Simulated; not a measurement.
ZrGe in Pm-3m

Space group Pm-3m (No. 221); a = 3.365 Å, b = 3.365 Å, c = 3.365 Å, α = 90.00°, β = 90.00°, γ = 90.00°

```json
[
 {"atom": "Zr", "site": "1a", "symmetry": "m-3m", "x": "0.0000", "y": "0.0000", "z": "0.0000"},
 {"atom": "Ge", "site": "1b", "symmetry": "m-3m", "x": "0.5000", "y": "0.5000", "z": "0.5000"}
]
```

Describe the stacking of atomic layers parallel to (211) and the surface mesh of an ideal cut.

Surface mesh 4.759 Å × 5.828 Å, angle 90.0°, area 27.73 Å². The stacking repeats (up to a lateral shift) every 1.374 Å. Layers (atoms within 0.1 Å grouped), per mesh:

```json
[
 {"layer": "1", "height (Å)": "0.00", "atoms": "Ge Zr", "gap to next (Å)": "1.37"}
]
```

The structure was relaxed: r2SCAN, not spin-polarised, no dispersion term. The cell is a decorated prototype, which may or may not be a known phase. (spglib and pymatgen; tolerance 0.01 Å.)
